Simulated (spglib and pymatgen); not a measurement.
## LiCaGe$_{2}$ in Pnma

Space group Pnma (No. 62); a = 8.021 Å, b = 3.909 Å, c = 10.702 Å, α = β = γ = 90.00°

```tsv
atom	site	symmetry	x	y	z
Li	4c	.m.	0.4936	0.2500	0.1110
Ca	4c	.m.	0.1324	0.2500	0.8647
Ge	4c	.m.	0.2268	0.2500	0.5643
Ge	4c	.m.	0.1629	0.2500	0.1792
```

Task: What layers does a cut along (010) meet, and what is the surface unit cell?

Result: Surface mesh 8.021 Å × 10.702 Å, angle 90.0°, area 85.84 Å². The stacking repeats (up to a lateral shift) every 3.909 Å. Layers (atoms within 0.1 Å grouped), per mesh:

```json
[
 {"layer": "1", "height (Å)": "0.00", "atoms": "Ca2 Ge4 Li2", "gap to next (Å)": "1.95"},
 {"layer": "2", "height (Å)": "1.95", "atoms": "Ca2 Ge4 Li2", "gap to next (Å)": "1.95"}
]
```

Structure: Materials Project mp-13917, relaxed with DFT. By spglib and pymatgen, symprec 0.01 Å.
